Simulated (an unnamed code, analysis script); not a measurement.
## Sr2NiWO6: anisotropy, cost against accuracy

Wanted: the easy axis, the anisotropy energy and the orbital moments of Sr2NiWO6, with the cost of each level.

Program: the unnamed code. Level of theory: PBE with U = 6 eV on Ni d, PAW set soft_2. Results are calculated unless marked as measured.

**Measured values to reproduce.**

For Sr2NiWO6, tetragonal B-site ordered double perovskite (solid-state synthesised polycrystal, 1.5 K), “Type-II antiferromagnetic ordering in double perovskite oxide Sr2NiWO6” (2023, arxiv:2303.14370) gives, by neutron powder diffraction, Rietveld refinement: moment (ordered moment per Ni2+) 1.9 ± 0.2 μB.

This account leaves out most program logs.

## Step 1: The starting structure

The structure is tetragonal, space group I4/m (No. 87). Conventional cell: a = 5.557 Å, b = 5.557 Å, c = 7.913 Å, α = 90.00°, β = 90.00°, γ = 90.00°. Nearest to Sr lie 12 O at 2.62 to 2.97 Å. Nearest to Ni lie 6 O at 2.02 to 2.04 Å. W has 6 O at 1.92 to 1.94 Å nearest. Nearest to O lie 1 W at 1.92 Å and 1 Ni at 2.04 Å and 4 Sr at 2.62 to 2.97 Å. O has 1 W at 1.94 Å and 1 Ni at 2.02 Å and 4 Sr at 2.78 Å nearest. Farther neighbours and most contacts between anions are not listed.

As a file:

```cif
data_structure
_symmetry_space_group_name_H-M 'I4/m'
_symmetry_Int_Tables_number 87
_cell_length_a 5.5571
_cell_length_b 5.5571
_cell_length_c 7.9131
_cell_angle_alpha 90.000
_cell_angle_beta 90.000
_cell_angle_gamma 90.000
_cell_volume 244.37
loop_
_atom_site_label
_atom_site_type_symbol
_atom_site_symmetry_multiplicity
_atom_site_Wyckoff_symbol
_atom_site_fract_x
_atom_site_fract_y
_atom_site_fract_z
_atom_site_occupancy
Sr1 Sr 4 d 0.00000 0.50000 0.25000 1
Ni1 Ni 2 a 0.00000 0.00000 0.00000 1
W1 W 2 b 0.50000 0.50000 0.00000 1
O1 O 8 h 0.28900 0.22700 0.00000 1
O2 O 4 e 0.00000 0.00000 0.25500 1
```

## Step 2: Starting state

The work starts on two spin channels, which tell the size of the moments.

The input, input.yaml:

```yaml
crystal:
  lattice:
    - [-2.77855, 2.77855, 3.95655]
    - [2.77855, -2.77855, 3.95655]
    - [2.77855, 2.77855, -3.95655]
  atoms:
    - { symbol: Sr, position: [0.75, 0.25, 0.5] }
    - { symbol: Sr, position: [0.25, 0.75, 0.5] }
    - { symbol: Ni, position: [0.0, 0.0, 0.0], spin: 2.0 }
    - { symbol: W, position: [0.5, 0.5, 0.0] }
    - { symbol: O, position: [0.227, 0.289, 0.516] }
    - { symbol: O, position: [0.289, 0.773, 0.062] }
    - { symbol: O, position: [0.773, 0.711, 0.484] }
    - { symbol: O, position: [0.711, 0.227, 0.938] }
    - { symbol: O, position: [0.255, 0.255, 0.0] }
    - { symbol: O, position: [0.745, 0.745, 0.0] }
magnetization:
  spin_polarized: true
kpoints:
  mp_grid: { grid: [4, 4, 4] }
hamiltonian:
  xc: pbe
  hubbard: { sites: [{ species: Ni, l: d, u_eff: 6.0 }] }
scf:
  occupations: { method: fermi_dirac, width: 0.05 }
  max_iter: 120
  convergence: { dr2_threshold: 1.0e-08 }
output:
  write_density: true
  write_potential: true
  elf: true
  volumetric_format: npy
```

Command:

```sh
$ dft run input.yaml --threads 1 --pin off --max-ram 2560MiB --backend cpu --events-out ev --progress --plain --runs-dir out
```

The job ended after 40 s (1 thread of Arm Neoverse V2, shared host; peak memory 1.1 GiB).

Spin moment in the atom's sphere by atom:

```tsv
atom	spin moment in the atom's sphere (μB)
Sr1	0.00
Sr2	0.00
Ni3	1.71
W4	0.02
O5	0.03
O6	0.03
O7	0.03
O8	0.03
O9	0.03
O10	0.03
```

Tables count atoms from 1; parts of the log count from 0.

The run ends ferromagnetic, with a net moment of 2 μB a cell. With one Ni atom carrying the moment, parallel order of its images is forced by the cell, not found.

Spin density in the ac plane of the conventional cell at fractional y = 0.000, with atoms of Sr and Ni and W and O within 0.2 Å of it.

Values in e/Å³, 21 rows by 15 columns, each cell a mean:
```
3.2 0.4 0.0 0.0 0.0 0.0 0.0 0.0 0.0 0.0 0.0 0.0 0.0 0.1 1.7
0.8 0.1 0.0 0.0 0.0 0.0 0.0 0.0 0.0 0.0 0.0 0.0 0.0 0.0 0.4
0.1 0.0 0.0 0.0 0.0 0.0 0.0 0.0 0.0 0.0 0.0 0.0 0.0 0.0 0.0
0.0 0.0 0.0 0.0 0.0 0.0 0.0 0.0 0.0 0.0 0.0 0.0 0.0 0.0 0.0
0.1 0.0 0.0 0.0 0.0 0.0 0.0 0.0 0.0 0.0 0.0 0.0 0.0 0.0 0.1
0.0 0.0 0.0 0.0 0.0 0.0 0.0 0.0 0.0 0.0 0.0 0.0 0.0 0.0 0.0
0.0 0.0 0.0 0.0 0.0 0.0 0.0 0.0 0.0 0.0 0.0 0.0 0.0 0.0 0.0
0.0 0.0 0.0 0.0 0.0 0.0 0.0 0.0 0.0 0.0 0.0 0.0 0.0 0.0 0.0
0.0 0.0 0.0 0.0 0.0 0.0 0.0 0.0 0.0 0.0 0.0 0.0 0.0 0.0 0.0
0.0 0.0 0.0 0.0 0.0 0.0 0.0 0.0 0.0 0.0 0.0 0.0 0.0 0.0 0.0
0.0 0.0 0.0 0.0 0.0 0.0 0.0 0.0 0.0 0.0 0.0 0.0 0.0 0.0 0.0
0.0 0.0 0.0 0.0 0.0 0.0 0.0 0.0 0.0 0.0 0.0 0.0 0.0 0.0 0.0
0.0 0.0 0.0 0.0 0.0 0.0 0.0 0.0 0.0 0.0 0.0 0.0 0.0 0.0 0.0
0.0 0.0 0.0 0.0 0.0 0.0 0.0 0.0 0.0 0.0 0.0 0.0 0.0 0.0 0.0
0.0 0.0 0.0 0.0 0.0 0.0 0.0 0.0 0.0 0.0 0.0 0.0 0.0 0.0 0.0
0.1 0.0 0.0 0.0 0.0 0.0 0.0 0.0 0.0 0.0 0.0 0.0 0.0 0.0 0.0
0.1 0.0 0.0 0.0 0.0 0.0 0.0 0.0 0.0 0.0 0.0 0.0 0.0 0.0 0.0
0.0 0.0 0.0 0.0 0.0 0.0 0.0 0.0 0.0 0.0 0.0 0.0 0.0 0.0 0.0
0.2 0.0 0.0 0.0 0.0 0.0 0.0 0.0 0.0 0.0 0.0 0.0 0.0 0.0 0.1
1.6 0.1 0.0 0.0 0.0 0.0 0.0 0.0 0.0 0.0 0.0 0.0 0.0 0.0 0.8
4.8 0.8 0.1 0.0 0.0 0.0 0.0 0.0 0.0 0.0 0.0 0.0 0.0 0.2 2.8
```
Columns run along a (5.6 Å), rows up along c (7.9 Å), edges of the conventional cell, whose origin can differ from the input's. Atoms in or near the plane, at fractional coordinates: Sr at (0.50, 0.75), Sr at (0.50, 0.25), Ni at (0.00, 0.00), W at (0.00, 0.50), O at (0.00, 0.26), O at (0.00, 0.74).

Valence density in the ac plane of the conventional cell at fractional y = 0.000, with atoms of Sr and Ni and W and O within 0.2 Å of it. It is the smooth field of the valence electrons, not physical close to the nuclei.

Ten steps, logarithmic in the rise over the least value, from '_' (0 e/Å³) to '@' (42 e/Å³), each cell a mean:
```
@@**::__________________..==%%
==--..____________________::==
....________..::....________..
--::..____..--==--::______..--
++==..____::==--==--..__..--++
**==..____::==--==--..__..--++
==--..____..--==--::..____::==
::..________..::....______..::
==--..____________________::==
++++::..________________..==++
++++--..________________::==++
++==::__________________..--++
--::..________..__________..--
--::..____..::--::..______..::
++--..____::--====--..__..::++
**==::____::==--==--..__..--++
++--..____::======--..____::==
::..______..::----..______..::
::..__________....________..::
**==..____________________--**
@@##::__________________..==@@
```
Columns run along a (5.6 Å), rows up along c (7.9 Å), edges of the conventional cell, whose origin can differ from the input's. Atoms in or near the plane, at fractional coordinates: Sr at (0.50, 0.75), Sr at (0.50, 0.25), Ni at (0.00, 0.00), W at (0.00, 0.50), O at (0.00, 0.26), O at (0.00, 0.74).

ELF in the ac plane of the conventional cell at fractional y = 0.000, with atoms of Sr and Ni and W and O within 0.2 Å of it. It is the smooth field of the valence electrons, not physical close to the nuclei.

Ten even steps from '_' (0.02) to '@' (0.83), each cell a mean:
```
**==::______________..__..--++
::::..________....________::::
--::..____::**%%##==______::::
@@%%==__..##@@@@@@@@--__::##%%
##@@##..--@@%%--**@@**__++@@%%
++@@%%::::@@%%::++@@**..++@@##
%%%%**....##@@@@@@@@--__==%%%%
====::____::**%%##==____..--==
**==......____....____....--**
++##--..::..________..::::****
::##==..::..______..::::::##==
##**::......________......++##
==--....____::==--..____..::==
##**--..__==%%@@@@**..__::++**
##@@##..::%%@@**%%@@++__++@@%%
++@@%%::--@@##..==@@**..++@@##
%%@@##..::@@@@**##@@++__==%%@@
**++--____++@@@@@@##::__..==**
......______--++==..______....
----..__________________..::--
##==::__....________..__..--**
```
Columns run along a (5.6 Å), rows up along c (7.9 Å), edges of the conventional cell, whose origin can differ from the input's. Atoms in or near the plane, at fractional coordinates: Sr at (0.50, 0.75), Sr at (0.50, 0.25), Ni at (0.00, 0.00), W at (0.00, 0.50), O at (0.00, 0.26), O at (0.00, 0.74).

The folder named start holds the saved collinear state.

## Step 3: Moments along [001], mesh 3×3×3

Spin–orbit coupling ties the moments to the lattice. One self-consistent run is made for each direction, alike in all else, and the energies are subtracted.

Changes to input.yaml since step 2:

```diff
@@ -8,3 +8,3 @@
     - { symbol: Sr, position: [0.25, 0.75, 0.5] }
-    - { symbol: Ni, position: [0.0, 0.0, 0.0], spin: 2.0 }
+    - { symbol: Ni, position: [0.0, 0.0, 0.0], spin: 1.71, spin_axis: [0.0, 0.0, 1.0] }
     - { symbol: W, position: [0.5, 0.5, 0.0] }
@@ -16,6 +16,4 @@
     - { symbol: O, position: [0.745, 0.745, 0.0] }
-magnetization:
-  spin_polarized: true
 kpoints:
-  mp_grid: { grid: [4, 4, 4] }
+  mp_grid: { grid: [3, 3, 3] }
 hamiltonian:
@@ -27,3 +25,9 @@
   convergence: { dr2_threshold: 1.0e-08 }
+basis:
+  ecutwfc: 420.0
+magnetization:
+  noncollinear: true
+  spin_orbit: true
 output:
+  hubbard: { sites: [{ species: Ni, l: d }, { species: W, l: d }] }
   write_density: true
@@ -32 +36,7 @@
   volumetric_format: npy
+checkpoint:
+  read: start
+  write: ck
+  compress: false
+  write_wavefunctions: false
+  write_every: 100000
```

Elapsed: 49 s, on 1 thread; peak memory 0.9 GiB.

It ends ferromagnetic, with 1.70 μB on the largest site. The orbital moment of Ni no. 3 has a size of 0.16 μB.

Orbital moment of the d or f shell by atom:

```tsv
atom	x (μB)	y (μB)	z (μB)	size
Ni3	0.000	0.000	0.158	0.158
W4	0.000	0.000	-0.001	0.001
```

## Step 4: Moments along [100], mesh 3×3×3

Changes to input.yaml since step 3:

```diff
@@ -8,3 +8,3 @@
     - { symbol: Sr, position: [0.25, 0.75, 0.5] }
-    - { symbol: Ni, position: [0.0, 0.0, 0.0], spin: 1.71, spin_axis: [0.0, 0.0, 1.0] }
+    - { symbol: Ni, position: [0.0, 0.0, 0.0], spin: 1.71, spin_axis: [1.0, 0.0, 0.0] }
     - { symbol: W, position: [0.5, 0.5, 0.0] }
@@ -32,6 +32,2 @@
   hubbard: { sites: [{ species: Ni, l: d }, { species: W, l: d }] }
-  write_density: true
-  write_potential: true
-  elf: true
-  volumetric_format: npy
 checkpoint:
```

Wall time 74 s (1 thread); peak memory 0.98 GiB.

It ends ferromagnetic, with 1.70 μB on the largest site. The orbital moment of Ni no. 3 has a size of 0.15 μB.

## Step 5: Moments along [110], mesh 3×3×3

Changes to input.yaml since step 4:

```diff
@@ -8,3 +8,3 @@
     - { symbol: Sr, position: [0.25, 0.75, 0.5] }
-    - { symbol: Ni, position: [0.0, 0.0, 0.0], spin: 1.71, spin_axis: [1.0, 0.0, 0.0] }
+    - { symbol: Ni, position: [0.0, 0.0, 0.0], spin: 1.71, spin_axis: [0.707107, 0.707107, 0.0] }
     - { symbol: W, position: [0.5, 0.5, 0.0] }
```

The job ended after 75 s (1 thread; peak memory 0.99 GiB).

It ends ferromagnetic, with 1.70 μB on the largest site. The orbital moment of Ni no. 3 has a size of 0.16 μB.

## Step 6: Moments along [001], mesh 4×4×4

The anisotropy is a small difference of large sums over k, so the mesh is changed to 4×4×4.

Changes to input.yaml since step 5:

```diff
@@ -8,3 +8,3 @@
     - { symbol: Sr, position: [0.25, 0.75, 0.5] }
-    - { symbol: Ni, position: [0.0, 0.0, 0.0], spin: 1.71, spin_axis: [0.707107, 0.707107, 0.0] }
+    - { symbol: Ni, position: [0.0, 0.0, 0.0], spin: 1.71, spin_axis: [0.0, 0.0, 1.0] }
     - { symbol: W, position: [0.5, 0.5, 0.0] }
@@ -17,3 +17,3 @@
 kpoints:
-  mp_grid: { grid: [3, 3, 3] }
+  mp_grid: { grid: [4, 4, 4] }
 hamiltonian:
```

Wall time 99 s (1 thread); peak memory 1.1 GiB.

It ends ferromagnetic, with 1.70 μB on the largest site. The orbital moment of Ni no. 3 has a size of 0.16 μB.

## Step 7: Force theorem on 4×4×4

The force theorem adds spin–orbit coupling to the states of one collinear run, with charge and longitudinal magnetisation frozen, and gives all directions at once.

input.yaml, the sections that differ from step 6:

```yaml
crystal:
  lattice:
    - [-2.77855, 2.77855, 3.95655]
    - [2.77855, -2.77855, 3.95655]
    - [2.77855, 2.77855, -3.95655]
  atoms:
    - { symbol: Sr, position: [0.75, 0.25, 0.5] }
    - { symbol: Sr, position: [0.25, 0.75, 0.5] }
    - { symbol: Ni, position: [0.0, 0.0, 0.0], spin: 1.71 }
    - { symbol: W, position: [0.5, 0.5, 0.0] }
    - { symbol: O, position: [0.227, 0.289, 0.516] }
    - { symbol: O, position: [0.289, 0.773, 0.062] }
    - { symbol: O, position: [0.773, 0.711, 0.484] }
    - { symbol: O, position: [0.711, 0.227, 0.938] }
    - { symbol: O, position: [0.255, 0.255, 0.0] }
    - { symbol: O, position: [0.745, 0.745, 0.0] }
magnetization:
  spin_polarized: true
output:
  eigenstates:
    nscf_kmesh: { grid: [4, 4, 4] }
    top_band: c78
    magnetocrystalline_anisotropy:
      directions: [[0.0, 0.0, 1.0], [1.0, 0.0, 0.0], [0.707107, 0.707107, 0.0]]
checkpoint:
  read: start
# kpoints, hamiltonian, scf, basis: as in step 6
```

Wall time 3.1 min (1 thread); peak memory 1.1 GiB.

magnetocrystalline_anisotropy.tsv:

```text
# direction_x	direction_y	direction_z	energy_mev	energy_tetrahedra_mev	beyond_first_order_mev	atom_0_mev	atom_1_mev	atom_2_mev	atom_3_mev	atom_4_mev	atom_5_mev	atom_6_mev	atom_7_mev	atom_8_mev	atom_9_mev	orbital_0_along_direction_mub	orbital_1_along_direction_mub	orbital_2_along_direction_mub	orbital_3_along_direction_mub	orbital_4_along_direction_mub	orbital_5_along_direction_mub	orbital_6_along_direction_mub	orbital_7_along_direction_mub	orbital_8_along_direction_mub	orbital_9_along_direction_mub
# format = dft-magnetocrystalline-anisotropy/3
# nscf_kmesh_grid = 4 4 4
# nscf_kmesh_shift = 0 0 0
# n_bands = 122
# occupation_method = fermi_dirac
# smearing_width_ev = 0.05
# xc_rung = gga
# a1_ang = -2.77855 2.77855 3.95655
# a2_ang = 2.77855 -2.77855 3.95655
# a3_ang = 2.77855 2.77855 -3.95655
# atom = 0 Sr 0.75 0.25 0.5
# atom = 1 Sr 0.25 0.75 0.5
# atom = 2 Ni 0 0 0
# atom = 3 W 0.5 0.5 0
# atom = 4 O 0.227 0.289 0.516
# atom = 5 O 0.289 0.773 0.062
# atom = 6 O 0.773 0.711 0.484
# atom = 7 O 0.711 0.227 0.938
# atom = 8 O 0.255 0.255 0
# atom = 9 O 0.745 0.745 0
# kernel_functional = own
# kernel_scale = 1.01888
# goldstone_residual = 0.00993511
# bands_end_over_fermi_ev = 34.4928
# easy_direction_run = 1
# easy_direction_tetrahedra = 1
0	0	1	0	0	0.0203701	0	0	0	0	0	0	0	0	0	0	3.23402e-05	3.23402e-05	0.160776	-0.00212759	-0.00164502	-0.00164502	-0.00164502	-0.00164502	2.62623e-05	2.62623e-05
1	0	0	-0.00650307	-0.00650307	0.03081	5.36627e-06	5.36931e-06	-0.00440565	-0.0026721	-5.41074e-05	-9.86366e-05	-5.41069e-05	-9.86365e-05	0.00012603	0.00012603	2.53372e-05	2.53372e-05	0.158145	-0.00271623	-0.000706791	-0.000832926	-0.000706791	-0.000832926	-0.00168394	-0.00168394
0.707107	0.707107	0	-0.00636879	-0.00636879	0.0214605	5.36674e-06	5.36904e-06	-0.00441172	-0.00267881	-0.000139805	-1.29283e-05	-0.000139805	-1.2928e-05	0.000126066	0.000126066	2.53505e-05	2.53505e-05	0.158169	-0.00271645	4.05238e-05	-0.00158089	4.05238e-05	-0.00158089	-0.00168405	-0.00168405
```

The spin–orbit runs not shown (2) differ from those above in the direction alone.

## Step 8: Analysis

Directions (Cartesian, up to a sign that does not matter): [001] = (0, 0, 1); [100] = (1, 0, 0); [110] = (0.707, 0.707, 0).

Energies by direction:

```tsv
method	basis	mesh	smearing (eV)	E [001] (meV/cell)	E [100] (meV/cell)	E [110] (meV/cell)	cost of the runs that converged (core minutes)
self-consistent	PAW	3x3x3	0.05	0	-0.007	-0.0059	3.312
self-consistent	PAW	4x4x4	0.05	0	-0.0084	-0.0073	7.128
force theorem	PAW	4x4x4	0.05	0	-0.0065	-0.0064	3.054
```

Atoms are numbered from 1 in the order of the input (the log counts from 0); those that repeat these sizes, with either sign, are left out. Spin and orbital moments of the d and f shells:

```tsv
method	basis	mesh	direction	atom	shell spin along it (μB)	orbital moment along it (μB)
self-consistent	PAW	3x3x3	[001]	Ni no. 3	1.718	0.1577
self-consistent	PAW	3x3x3	[100]	Ni no. 3	1.718	0.1549
self-consistent	PAW	3x3x3	[110]	Ni no. 3	1.718	0.1552
self-consistent	PAW	4x4x4	[001]	Ni no. 3	1.718	0.1577
self-consistent	PAW	4x4x4	[100]	Ni no. 3	1.718	0.1549
self-consistent	PAW	4x4x4	[110]	Ni no. 3	1.718	0.1551
```

## Step 9: What came out

| Quantity | Value |
| --- | --- |
| easy direction among those tried, spin–orbit part | [100] and [110] (alike) |
| hardest less easiest direction, mesh 4x4x4 | 0.0084 meV a cell of 10 atoms |
| orbital moment of Ni no. 3 along its axis, moments [100] | 0.155 μB |

The easy direction among those tried is [100] and [110], by 0.0084 meV a cell against the hardest one tried, on the mesh 4x4x4. All levels agree on the spin–orbit part's easy direction. E([100]) − E([001]) runs from -0.0084 to -0.0065 meV over the levels, while their cost spans 3.1 to 7.1 core minutes. The program marks its force-theorem result as in doubt. On Ni no. 3 the orbital moment's part along the typed axis, for moments [100], is parallel to the spin, 9.0 % of it. The computed spin is that inside the atom's sphere, and the spin state or order of the run can differ from the sample's. Where the measured value is a saturation moment an atom, the cell's net moment is the closer match: 2 μB a magnetic atom. Under a U each direction can settle in its own orbital filling, and a small difference of fillings would enter these energies unseen. Magnetic dipole terms are not in these energies. Point dipoles of the size of the site spins, for a spherical sample, add under 0.002 meV. All of this holds for the ferromagnetic order, the only one run; whether the real compound orders so, or at all, is not tested, and the easy axis hangs on it.

Calculation against experiment:

| quantity | measured | spin moment (collinear run) | spin plus orbital moment (spin–orbit run) |
| --- | --- | --- | --- |
| moment (Ni) (μB) | 1.9 | 1.71 (-10.2 %) | 1.85 (-2.4 %) |

Measured values from arxiv:2303.14370 (2023).

**Verdict.** For the moment, of the levels listed nearest comes spin plus orbital moment (spin–orbit run) (-2.4 %) and farthest spin moment (collinear run) (-10.2 %). No cell relaxation is part of this session.

[Logs and program files are shortened in this print: banners, set-up blocks, solver, clock and traceback lines can be left out without a mark of their own.]

[Logs are printed without paths, hosts, clocks, repeated set-up lines and the standing remarks that a program may print on its own settings, such as how far it seeks lower states.]

[Hosts, paths, dates, database ids (printed as entryN), source tags and the programs' standing remarks are cut or masked in the printed files.]
